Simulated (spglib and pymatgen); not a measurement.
## Dy2B6Os in Pbam

Space group Pbam (No. 55); a = 9.1479 Å, b = 11.5143 Å, c = 3.6557 Å, α = 90.00°, β = 90.00°, γ = 90.00°

```json
[
 {"atom": "Dy", "site": "4h", "symmetry": "..m", "x": "0.1778", "y": "0.4140", "z": "0.5000"},
 {"atom": "Dy", "site": "4h", "symmetry": "..m", "x": "0.0558", "y": "0.1266", "z": "0.5000"},
 {"atom": "B", "site": "4g", "symmetry": "..m", "x": "0.4462", "y": "0.0672", "z": "0.0000"},
 {"atom": "B", "site": "4g", "symmetry": "..m", "x": "0.2527", "y": "0.0800", "z": "0.0000"},
 {"atom": "B", "site": "4g", "symmetry": "..m", "x": "0.2095", "y": "0.2330", "z": "0.0000"},
 {"atom": "B", "site": "4g", "symmetry": "..m", "x": "0.3678", "y": "0.3142", "z": "0.0000"},
 {"atom": "B", "site": "4g", "symmetry": "..m", "x": "0.0162", "y": "0.2869", "z": "0.0000"},
 {"atom": "B", "site": "4g", "symmetry": "..m", "x": "0.3887", "y": "0.4691", "z": "0.0000"},
 {"atom": "Os", "site": "4h", "symmetry": "..m", "x": "0.3626", "y": "0.1784", "z": "0.5000"}
]
```

Q: Decompose the zone-centre vibrations into irreducible representations and say which are IR or Raman active.

A: Point group mmm, 36 atoms in the primitive cell, 108 modes. Γ = 18Ag + 18B1g + 9B2g + 9B3g + 9Au + 9B1u + 18B2u + 18B3u. Acoustic: B1u + B2u + B3u. IR active: 8B1u + 17B2u + 17B3u. Raman active: 18Ag + 18B1g + 9B2g + 9B3g. Silent: 9Au. (Labels as in phonopy's character tables, standard setting.)

The structure is the DFT-relaxed one (GGA, GGA+U or r2SCAN) of Materials Project entry mp-1198294. Analysis: spglib and pymatgen, 0.01 Å.
